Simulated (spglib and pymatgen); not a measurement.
PrNi4B structure problem

Space group P6/mmm (No. 191); a = b = 5.0899 Å, c = 7.0230 Å, α = β = 90.00°, γ = 120.00°

```tsv
atom	site	symmetry	x	y	z
Pr	1a	6/mmm	0.0000	0.0000	0.0000
Pr	1b	6/mmm	0.0000	0.0000	0.5000
Ni	2c	-6m2	0.3333	0.6667	0.0000
Ni	6i	2mm	0.5000	0.5000	0.2942
B	2d	-6m2	0.3333	0.6667	0.5000
```

### Question
List the strongest reflections for Cu Kα radiation (λ = 1.54184 Å).

### Answer
Simulated powder pattern, Cu Kα, λ = 1.54184 Å (kinematic, ideal powder, no thermal factors, no anomalous dispersion; the 30 strongest lines at most, above 1 %, up to 2θ = 90°):

```csv
2θ (°),I/Imax (%),hkl
20.14,6.6,(1 0 -1 0)
25.36,2.3,(0002)
32.60,81,(1 0 -1 2)
35.27,29,(1 1 -2 0)
37.59,12,(1 1 -2 1)
38.45,14,(0003)
40.95,77,(2 0 -2 0)
43.01,10.0,(2 0 -2 1)
43.79,8.3,(1 0 -1 3)
43.94,100,(1 1 -2 2)
48.78,3.6,(2 0 -2 2)
52.09,12,(0004)
56.41,3.9,(1 0 -1 4)
57.42,7.9,(2 0 -2 3)
61.62,26,(2 1 -3 2)
63.29,5.0,(3 0 -3 0)
64.48,14,(1 1 -2 4)
64.83,2.3,(3 0 -3 1)
68.30,13,(2 0 -2 4)
69.21,3.8,(2 1 -3 3)
69.33,24,(3 0 -3 2)
74.58,22,(2 2 -4 0)
77.64,3.3,(1 1 -2 5)
79.27,3.2,(2 1 -3 4)
81.21,9.6,(2 0 -2 5)
83.78,11,(3 1 -4 2)
85.91,2.1,(1 0 -1 6)
86.34,6.6,(3 0 -3 4)
87.19,6.7,(2 2 -4 3)
88.78,7.8,(4 0 -4 0)
```

Structure: Materials Project mp-1101772, relaxed with DFT. By spglib and pymatgen, symprec 0.01 Å.
